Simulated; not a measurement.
## What a tighter setting buys: basis.ecutwfc, MgAlCu3Se4 (P1, 9 atoms in the cell)

Cell: a = 5.7855 Å, b = 5.7855 Å, c = 5.7855 Å, α = 90.00°, β = 90.00°, γ = 90.00°.

Level of theory: PBEsol, default PAW files made with PBE (plane waves).

Base settings: basis.ecutwfc = 420 eV; kpoints.mp_grid.grid = 3 3 3; hamiltonian.xc = pbesol; hamiltonian.pseudopotentials = {kind: paw} (the program's default PAW files); scf.occupations.method = methfessel_paxton; scf.occupations.width = 0.272 eV.

Misses are taken against the tightest run, 840 eV, which need not be fully converged itself. The energy is the free energy per atom.

The count of work is k-points × plane waves × bands × iterations; it is no time, and leaves out set-up, grids and terms that scale otherwise. Core times come from one kind of shared machine and are given to one figure; runs under 30 s give none.

The program's pressure holds its estimate of the finite-basis (Pulay) stress, which hides part of the cutoff error; the uncorrected pressure shows it.

The starting cell comes from a database of computed structures (which also holds hypothetical and non-ambient phases and stackings), without a prior relaxation at this level. Its atoms were displaced at random from the sites of space group no. 215. Spin polarisation is off. The program's pressure includes its estimate of the finite-basis (Pulay) stress. The run gives no clean gap (levels at the Fermi energy touch, overlap or are partly filled at this smearing), which alone does not show that the compound is a metal. Without a gap this mesh is coarse (it stands for a supercell whose shortest vector is 17 Å).

| basis.ecutwfc | energy less reference (meV/atom) | pressure less reference (GPa) | largest difference in the force on any atom (eV/Å) | uncorrected pressure less reference (GPa) | count of work / reference | core time / reference (rough) |
|---|---|---|---|---|---|---|
| 170 eV | 18858.89 | 12.86 | 0.343 | -549.12 | 0.073 | – |
| 210 eV | 4533.59 | 1.71 | 0.104 | -168.75 | 0.10 | – |
| 250 eV | 988.68 | 0.76 | 0.113 | -49.42 | 0.13 | – |
| 295 eV | 132.51 | 0.15 | 0.026 | -9.33 | 0.20 | – |
| 335 eV | 16.19 | 0.08 | 0.006 | -1.42 | 0.25 | – |
| 380 eV | 2.43 | 0.01 | 0.002 | -0.07 | 0.30 | – |
| 420 eV | 1.57 | 0.00 | 0.001 | -0.03 | 0.35 | – |
| 485 eV | 0.54 | 0.00 | 0.000 | -0.02 | 0.44 | 0.5 |
| 545 eV | 0.20 | 0.00 | 0.000 | 0.00 | 0.52 | 0.6 |
| 630 eV | 0.09 | 0.00 | 0.000 | 0.00 | 0.65 | 0.7 |
| 735 eV | 0.03 | 0.00 | 0.000 | 0.00 | 0.81 | 1.0 |
| 840 eV | 0.00 | 0.00 | 0.000 | 0.00 | 1.0 | 1 |

Coarsest setting among those run that, with all tighter ones, holds the energy within 20 meV/atom of the reference: 335 eV, off by 16 meV/atom; it needs 0.25 of the reference's count of work.

Coarsest setting among those run that, with all tighter ones, holds the energy within 10 meV/atom of the reference: 380 eV, off by 2.4 meV/atom; it needs 0.30 of the reference's count of work.

The step from 170 eV to 295 eV: it takes the miss in the energy from 19000 to 130 meV/atom, for 2.8 times the count of work.

Keys are those of the program.
